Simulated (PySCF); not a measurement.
Ligands exchanged one at a time, Sn Br-C2H5. Gas-phase values, no solvent. One relaxed conformer stands for each flexible species; it need not be the lowest. Strings in code marks are SMILES.

The LUMO from two functionals at the same geometries (B3LYP-D3(BJ)/def2-SVP), both in PySCF: PBE-D3(BJ)/def2-TZVP and B3LYP-D3(BJ)/def2-TZVP. B3LYP has the VWN-RPA correlation part, as in Gaussian. 

```tsv
species	B3LYP-D3(BJ)/def2-TZVP (eV)
0 of 4 Br replaced by C2H5 (`[Br][Sn]([Br])([Br])[Br]`)	-4.09
1 of 4 Br replaced by C2H5 (`[CH2]([Sn]([Br])([Br])[Br])C` (C–C–Sn–Br torsion 60°))	-2.95
2 of 4 Br replaced by C2H5	-1.66
```

Task: What does PBE-D3(BJ)/def2-TZVP give for each?

Result: 
- 0 of 4 Br replaced by C2H5 (`[Br][Sn]([Br])([Br])[Br]`): -4.58
- 1 of 4 Br replaced by C2H5 (`[CH2]([Sn]([Br])([Br])[Br])C` (C–C–Sn–Br torsion 60°)): -3.48
- 2 of 4 Br replaced by C2H5: -2.25
Over these rows, drawn at random from the members with no instability flagged (it was tested for open shells, ions and some series alone), PBE minus B3LYP-D3(BJ): mean -0.53 eV, from -0.59 eV to -0.49 eV.
